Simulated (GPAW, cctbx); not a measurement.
## Sr2Rh: deformation density and structure factors from DFT

Aim: compute the bonding part of the density of Sr2Rh, find which reflections carry it, and see how it biases an ordinary refinement.

The structure was built from the fluorite structure type, with a starting volume within about 10 % of a database entry's, and then relaxed; it need not be the stable form. All numbers below are calculated.

**1. Find the equilibrium geometry**

The density hangs on the geometry, so cell and atoms are relaxed first, with the symmetry held. The cutoff is set higher than for the density because stress converges slowly with plane waves.

Settings: GPAW 26.7.0, PBE, 570 eV, 4×4×4 k-points, Fermi–Dirac width 0.1 eV, BFGS to 0.03 eV/Å.

```text
cell
1.0
     0.000000000    3.772312040    3.772312040
     3.772312040    0.000000000    3.772312040
     3.772312040    3.772312040    0.000000000
Rh Sr
1 2
Direct
0.000000000 0.000000000 0.000000000
0.250000000 0.250000000 0.250000000
0.750000000 0.750000000 0.750000000
```

```console
$ OMP_NUM_THREADS=1 gpaw python run.py > gpaw.log
```

```text
BFGS:    0      -11.040625        0.438737
BFGS:    1      -11.048409        0.404019
BFGS:    2      -11.087896        0.034461
BFGS:    3      -11.088386        0.001939
cell  5.2058 5.2058 5.2058  60.00 60.00 60.00
volume 99.757 A^3, largest force 0.000 eV/A, largest stress 0.01 GPa
```

After 3 steps the volume has changed by -7.1 % and the energy by -0.048 eV; the largest stress left is 0.01 GPa. It took 2.2 min on 1 core of Intel(R) Xeon(R) Processor @ 2.80GHz (Skylake/Cascade Lake) (shared host), peak memory 0.22 GiB.

Relaxed structure: Fm-3m (no. 225), a = 7.3621 Å, b = 7.3621 Å, c = 7.3621 Å, α = 90.00°, β = 90.00°, γ = 90.00°.

| atom | mult. | x | y | z |
| --- | --- | --- | --- | --- |
| Rh1 | 4 | 0 | 0 | 0 |
| Sr1 | 8 | 1/4 | 3/4 | 3/4 |

**2. The all-electron density**

X-rays see the whole electron density, so the PAW density is rebuilt with its core regions. Subtracting spherical free atoms from the same code cancels the cores and leaves the deformation density Δρ, the part due to bonding.

Settings: PBE, 450 eV, 6×6×6 k-points, Fermi–Dirac width 0.1 eV; primitive cell of 3 atoms.

```console
$ OMP_NUM_THREADS=1 gpaw python run.py > gpaw.log
```

```text
|iter:   1|       0s |  -11.239394 | +0.43 |       |
|iter:   2|       4s |  -11.292201 | -0.77 | -1.25 |
|iter:   3|      13s |  -11.119959 | -1.58 | -1.35 |
...
|iter:   9|      47s |  -11.011956c| -6.00 | -3.75 |
|iter:  10|      51s |  -11.011957c| -7.01 | -4.70c|
|iter:  11|      55s |  -11.011957c| -7.68c| -5.18c|
```

```text
grid (54, 54, 54)  electrons 121.000  moved by bonding 0.708 e
deformation density beyond 0.5 A of the nuclei: max 0.049, min -0.195 e/A^3
atom        x       y       z   Voronoi charge  moment
Rh1    0.0000  0.0000  0.0000     -0.449       0.00
Sr2    0.2500  0.2500  0.2500      0.224       0.00
Sr3    0.7500  0.7500  0.7500      0.224       0.00
mean inner potential of superposed free atoms 16.147 V
total magnetic moment 0.000 muB
```

Deformation density in a plane through the shortest contact of the Rh atom at the origin, in 0.01 e/Å³ (clipped at ±99); x from -1.6 to 4.8 Å, y from 2.4 down to -2.4 Å:

```text
  2  -1   0   1  -1  -1  -1  -1  -1  -1  -1  -1  -2  -2  -1   2
 -1   0   0   0   0   0   0  -1  -1  -1  -1  -1  -2  -2  -2  -1
 -1   0   2   2   2   2   1   0  -1  -2  -2  -2  -2  -2  -2  -2
  0   2   3   4   4   3   2   1  -1  -2  -1  -1  -1  -2  -2  -2
  1   3   4   4   1  -1   3   2   0  -1   1   4   2  -1  -2  -2
  2   4   3  -2   .  -7   3   3   1   0   2   .  -4   3  -1  -2
  2   4   5   .   .   1   4   4   1   0  -5   .   .   5  -1  -2
  2   4   1 -20   .   0   3   3   1   0   0   .  -5   2  -1  -2
  1   3   1  -1   4   3   4   2   0  -1   0   1   1   0  -1  -1
  0   2   2   3   4   4   3   1  -1  -2  -1   0   1   1   1   1
  0   0   1   2   2   2   1   0  -2  -2  -1   1   2   3   3   2
 -1   0   0   0   0   0   0   0  -1  -1   1   3   4   4   2   2
 -1  -1  -1  -1   0   1  -2   1   0   0   2   4   3   4  -6  -4
```

Atoms in or within 0.15 Å of the plane: Rh (0.0, 0.0), Sr (3.2, 0.0) Å. Dots mark points within about 0.45 Å of a nucleus; large values next to them are atomic features.

Rh gains most (-0.45 e) and Sr loses most (+0.22 e), as electronegativity suggests. Along the shortest contact from the Rh atom at the map's origin, Rh–Sr at 3.19 Å, Δρ is +0.03 e/Å³ at the midpoint and highest, +0.05, 0.77 Å from Rh (points within 0.5 Å of a nucleus left out): little piles up between the atoms. Point values carry grid noise of about 0.01 e/Å³. The run needed 11 iterations, 78 s.

**3. From the density to structure factors**

The Fourier components of Δρ, added to those of the free atoms, give the static X-ray structure factors; the Mott–Bethe relation turns them into the Fourier components V of the potential that fast electrons feel.

```text
static structure factors of the conventional cell: F in electrons, V (Mott-Bethe) in volts
   h  k  l      d  |F| table  |F| free   |F| DFT   change   |V| free  |V| DFT  change %
   1  1  1  4.2505   163.494   163.414   164.641    1.227     3.442    3.187     -7.4
   0  2  0  3.6811   102.947   103.432   103.142   -0.290     3.201    3.246      1.4
   0  2  2  2.6029   388.912   388.571   388.437   -0.134     7.427    7.437      0.1
   1  3  1  2.2198   138.547   138.350   137.605   -0.745     2.357    2.400      1.8
   2  2  2  2.1253    91.653    91.715    92.531    0.816     1.675    1.633     -2.5
   0  4  0  1.8405   344.334   344.216   343.593   -0.623     5.439    5.463      0.4
   1  3  3  1.6890   123.493   123.452   123.148   -0.304     1.853    1.863      0.5
   0  4  2  1.6462    83.868    83.946    84.153    0.207     1.247    1.240     -0.5
   2  4  2  1.5028   313.940   314.070   313.777   -0.293     4.408    4.416      0.2
   3  3  3  1.4168   113.001   113.083   113.239    0.156     1.543    1.539     -0.2
   1  5  1  1.4168   113.001   113.083   112.815   -0.268     1.543    1.549      0.4
   0  4  4  1.3014   291.745   291.944   291.722   -0.222     3.737    3.741      0.1
   1  5  3  1.2444   105.185   105.352   105.371    0.020     1.328    1.328     -0.0
   2  4  4  1.2270    74.010    73.847    73.653   -0.193     0.867    0.871      0.4
```

The largest X-ray change is +1.23 e on 111, 0.8 % of |F|. For electrons V goes as (Z − F)/g², so a change of F counts against Z − F, which is small at low angle and wherever the atoms' terms cancel: |V| of 111 moves by -7.4 % (3.44 to 3.19 V) against +0.8 % in |F|. The last three rows change by 0.22 e or less, against 1.23 e at the top: the effect is concentrated at low angle. The tabulated Hartree–Fock atoms differ from the free DFT atoms by up to 0.48 e, so the choice of reference atom matters too.

**4. The functional ladder**

The same geometry is run with other functionals, to see whether the bonding signal is larger than the spread between approximations. Free atoms are LDA for LDA and PBE otherwise. Any other changed setting is in the row's label.

| run | ΔF 111 (e) | ΔF 222 (e) | ΔF 131 (e) | q(Rh) (e) | moved (e) | time |
| --- | --- | --- | --- | --- | --- | --- |
| PBE | +1.227 | +0.816 | -0.745 | -0.449 | 0.708 | 78 s |
| LDA | +1.246 | +0.788 | -0.743 | -0.447 | 0.709 | 39 s |
| revPBE | +1.240 | +0.847 | -0.733 | -0.459 | 0.731 | 47 s |

At the base's settings ΔF(111) spans +1.227 to +1.246 e, a spread of 2 % of the PBE value; over the three listed reflections the spread is at most 7 %, so sign and size hold across the functionals. Times are from shared hosts.

**5. What a spherical-atom refinement makes of it**

Routine crystallography fits spherical atoms. To see the bias, intensities are simulated from tabulated atoms plus the DFT change ΔF, so that bonding alone can misfit (6422 reflections of the full sphere, merged to the counts below, to 0.4 Å, 1 % proportional noise plus counting noise, assumed isotropic U as listed, Δρ smeared by the mean U) and refined with cctbx over different ranges.

| range | data | R1 | GooF | U Rh1 (true 0.0035) | U Sr1 (true 0.0038) | largest shift (Å) | Δρ max, min (e/Å³) |
| --- | --- | --- | --- | --- | --- | --- | --- |
| all data | 205 | 0.0023 | 1.11 | 0.0035 | 0.0038 | 0.0000 | 0.17, -0.14 |
| low resolution, d > 0.84 | 34 | 0.0025 | 1.64 | 0.0035 | 0.0038 | 0.0000 | 0.09, -0.09 |
| high order, d < 0.75 | 164 | 0.0024 | 0.98 | 0.0035 | 0.0038 | 0.0000 | 0.15, -0.21 |
| occupancies free, d > 0.7 | 52 | 0.0024 | 1.50 | 0.0034 | 0.0038 | 0.0000 | 0.13, -0.10 |

With all data GooF is 1.11, diluted by the many high-angle data; the misfit shows at low resolution; the top residual peak, near noise level, lies 0.69 Å from Sr and 3.03 Å from Rh. No U is off by more than 3 s.u. at low resolution. Symmetry fixes every coordinate, so the shifts are zero by construction. With Rh1 held at 1 and the scale free, the other occupancies refine to Sr1 1.001(0.001), within three s.u. of full.

**6. Answer**

Bonding moves 0.71 e in the primitive cell of Sr2Rh and changes the structure factors of the conventional cell in the table above by at most 1.23 e (111, 0.8 %), and among reflections above 2 % of the strongest by up to 0.9 % (222). The shortest bond, Rh–Sr, has Δρ = +0.03 e/Å³ at its midpoint. At the base's settings ΔF(111) spans +1.227 to +1.246 e, a spread of 2 % of the PBE value; over the three listed reflections the spread is at most 7 %, so sign and size hold across the functionals. With all data GooF is 1.11, diluted by the many high-angle data. Limits: static density, frozen cores, no spin–orbit coupling.

[Outputs are excerpts: Python notices, other lines and further rows are left out; steps that failed or that the build refused (PBEsol, TPSS) are not shown.]

[Logs are printed without paths, hosts, clocks, repeated set-up lines and the standing remarks that a program may print on its own settings, such as how far it seeks lower states.]
